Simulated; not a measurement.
Job for the program: R-RI-MP2/aug-cc-pVQZ on CH5N (SMILES CN). Files ending in .json are basis or fitting sets from the Basis Set Exchange.

Input for the program:
```yaml
crystal:
  periodic: [false, false, false]
  atoms:
    - {symbol: C, position_ang: [0.44585495, 0.58025707, 4.22474497]}
    - {symbol: N, position_ang: [-0.10332574, -0.64328993, 3.64235895]}
    - {symbol: H, position_ang: [-0.03095953, 1.44250193, 3.75636521]}
    - {symbol: H, position_ang: [1.51153981, 0.63751583, 3.99815420]}
    - {symbol: H, position_ang: [0.32394613, 0.67072400, 5.31170532]}
    - {symbol: H, position_ang: [-1.09714215, -0.71636601, 3.82226298]}
    - {symbol: H, position_ang: [0.33521270, -1.46530506, 4.03918514]}
basis:
  gaussian:
    orbitals: aug-cc-pVQZ
    fitting: {mean_field: def2-universal-JKFIT, correlation: aug-cc-pVQZ-RIFIT.json}
magnetization: {spin_polarized: false}
correlation: {method: mp2, electrons: outside_noble_gas}
scf: {lower_state_search: off}
```

The log:

```
Functional definition: HF
[...]
these checks for a lower state are left out or cut short: stability, starts, cluster_reference, orbital_swaps, neighbouring_geometries, increment
integrals: 0.42 GiB planned
242 factors; integrals over basis functions are off by at most 4.0e0 eV
mean field: 0.66 GiB planned
mean field evaluation 1: about -2589.7485 eV, gradient 3.3e1 eV
mean field evaluation 2: about -2591.5937 eV, gradient 1.7e1 eV
mean field evaluation 4: about -2592.1945 eV, gradient 6.0e-1 eV
mean field -2592.19582332 eV, -95.2614394537 hartree, gradient 3.0e-6 eV, S^2 0.000000; 0 other end points of the search recorded, 0 dependent functions left out
2 core orbitals not correlated
736 factors; their error is unknown
reference -2592.19582332 eV, -95.2614394537 hartree; 7, 7 occupied and 381, 381 virtual orbitals, 736 factors
second order -11.81728044 eV of doubles, -0.00000000 eV of singles
Total energy: -2604.01310376 eV, -95.6957164999 hartree
Checks for a lower state left out: stability, starts, cluster_reference, orbital_swaps, neighbouring_geometries, increment
```

The run converged.

Cost: very roughly 3 core-seconds.
